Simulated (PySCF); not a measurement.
Gas-phase reaction: GaNH₂ + CH₄ + CH₃CN = Ga(CH₃)₂NH₂ + HCN

Computed with PySCF and rigid-rotor harmonic-oscillator thermochemistry at 1 bar. † marks an energy on the PBE0/def2-TZVP geometry and frequencies; other levels use their own. MP2 and CCSD(T) freeze the core. 6-31G* has spherical d functions here. All species are closed-shell singlets. Ga: all electrons, no relativistic terms. GaNH₂, Ga(CH₃)₂NH₂: computed as isolated molecules; such fragments, hydroxides, amides, oligomers or adducts are transient or little studied in the gas. MP2 isn't extrapolated to the basis-set limit. CCSD(T) isn't extrapolated to the basis-set limit.

```tsv
level	ΔH°(298 K), kJ
CCSD(T)/def2-SVP†	[?]
HF/6-31G*	19
HF/def2-TZVP†	14
MP2/def2-SVP†	-32
PBE/def2-TZVP†	[?]
PBE0/def2-QZVP†	-11
r2SCAN/def2-TZVP†	-21
ωB97M-V/def2-TZVP†	[?]
ωB97X-V/def2-TZVP†	[?]
```

Question: Some entries are withheld; supply them.

Answer: 
- CCSD(T)/def2-SVP†, ΔH°(298 K), kJ: -13
- PBE/def2-TZVP†, ΔH°(298 K), kJ: 1
- ωB97M-V/def2-TZVP†, ΔH°(298 K), kJ: -15
- ωB97X-V/def2-TZVP†, ΔH°(298 K), kJ: -26
